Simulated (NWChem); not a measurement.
|  | SMILES | formula | geometry optimised at |
|---|---|---|---|
| A | C#C[SiH2]OC#N | C3H3NOSi | PBE0/def2-SVP |
| B | C1C=CSC1 | C4H6S | B3LYP/6-31G* (spherical d) |
| C | C#CCSC | C4H6S | B3LYP/6-31G* (spherical d) |
| D | [SiH2]1OC=C1C#N | C3H3NOSi | PBE0/def2-SVP |

Question: Rank by dipole moment, lowest first, as NWChem gives it at PBE0/def2-TZVP. Flexible species stand in one conformer each, which need not be the lowest.

Answer: C (1.28 D), B (1.64 D), D (4.06 D), A (5.00 D)
